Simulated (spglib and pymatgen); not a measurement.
Space group P2/c (No. 13); a = 7.543 Å, b = 7.368 Å, c = 10.309 Å, α = γ = 90.00°, β = 133.04°

| atom | site | symmetry | x | y | z |
|---|---|---|---|---|---|
| K | 2f | 2 | 0.5000 | 0.0327 | 0.7500 |
| K | 2e | 2 | 0.0000 | 0.6619 | 0.2500 |
| H | 4g | 1 | 0.2341 | 0.6281 | 0.0548 |
| H | 4g | 1 | 0.3342 | 0.2773 | 0.3950 |
| P | 2f | 2 | 0.5000 | 0.4258 | 0.2500 |
| P | 2e | 2 | 0.0000 | 0.1071 | 0.2500 |
| O | 4g | 1 | 0.4706 | 0.3200 | 0.1103 |
| O | 4g | 1 | 0.2713 | 0.5592 | 0.1553 |
| O | 4g | 1 | 0.2113 | 0.2479 | 0.4062 |
| O | 4g | 1 | 0.0958 | 0.0038 | 0.1839 |

### Question
Do the factor-group analysis of the Γ-point phonons.

### Answer
Point group 2/m, 32 atoms in the primitive cell, 96 modes. Γ = 22Ag + 26Bg + 22Au + 26Bu. Acoustic: Au + 2Bu. IR active: 21Au + 24Bu. Raman active: 22Ag + 26Bg. Silent: none. (Labels as in phonopy's character tables, standard setting.)

Coordinates from mp-699437 of the Materials Project (computed, not measured). Worked out with spglib and pymatgen to 0.01 Å.
